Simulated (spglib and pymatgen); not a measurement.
```cif
data_AlGaN2
_chemical_formula_sum 'Al1 Ga1 N2'
_space_group_name_H-M_alt 'P3m1'
_space_group_IT_number 156
_space_group_name_Hall 'P 3 -2"'
_cell_length_a 3.14528
_cell_length_b 3.14528
_cell_length_c 5.09689
_cell_angle_alpha 90.000
_cell_angle_beta 90.000
_cell_angle_gamma 120.000
loop_
_atom_site_label
_atom_site_type_symbol
_atom_site_symmetry_multiplicity
_atom_site_Wyckoff_symbol
_atom_site_fract_x
_atom_site_fract_y
_atom_site_fract_z
_atom_site_occupancy
Al1 Al 1 a 0.00000 0.00000 0.99926 1
Ga1 Ga 1 c 0.66667 0.33333 0.49717 1
N1 N 1 c 0.66667 0.33333 0.11180 1
N2 N 1 a 0.00000 0.00000 0.62816 1
```

Q: Which lines does a powder of this crystal give with Cu Kα1 radiation (λ = 1.54056 Å)?

A: Simulated powder pattern, Cu Kα1, λ = 1.54056 Å (kinematic, ideal powder, no thermal factors, no anomalous dispersion; the 30 strongest lines at most, above 1 %, up to 2θ = 90°):

```json
[
 {"2θ (°)": "17.38", "I/Imax (%)": "38", "hkl": "(0001)"},
 {"2θ (°)": "32.85", "I/Imax (%)": "71", "hkl": "(1 0 -1 0)"},
 {"2θ (°)": "35.19", "I/Imax (%)": "38", "hkl": "(0002)"},
 {"2θ (°)": "37.40", "I/Imax (%)": "100", "hkl": "(0 1 -1 1)+(1 0 -1 1)"},
 {"2θ (°)": "48.90", "I/Imax (%)": "36", "hkl": "(0 1 -1 2)+(1 0 -1 2)"},
 {"2θ (°)": "53.92", "I/Imax (%)": "1.9", "hkl": "(0003)"},
 {"2θ (°)": "58.65", "I/Imax (%)": "34", "hkl": "(1 1 -2 0)"},
 {"2θ (°)": "61.67", "I/Imax (%)": "8.1", "hkl": "(1 1 -2 1)"},
 {"2θ (°)": "64.60", "I/Imax (%)": "35", "hkl": "(0 1 -1 3)+(1 0 -1 3)"},
 {"2θ (°)": "68.88", "I/Imax (%)": "7.2", "hkl": "(2 0 -2 0)"},
 {"2θ (°)": "70.28", "I/Imax (%)": "27", "hkl": "(1 1 -2 2)"},
 {"2θ (°)": "71.66", "I/Imax (%)": "15", "hkl": "(2 0 -2 1)+(0 2 -2 1)"},
 {"2θ (°)": "74.39", "I/Imax (%)": "2.4", "hkl": "(0004)"},
 {"2θ (°)": "79.77", "I/Imax (%)": "7.8", "hkl": "(2 0 -2 2)+(0 2 -2 2)"},
 {"2θ (°)": "83.73", "I/Imax (%)": "5.2", "hkl": "(1 0 -1 4)+(0 1 -1 4)"},
 {"2θ (°)": "83.74", "I/Imax (%)": "3.0", "hkl": "(1 1 -2 3)"}
]
```

Structure: Materials Project mp-1228894, relaxed with DFT. Analysis: spglib and pymatgen, 0.01 Å.
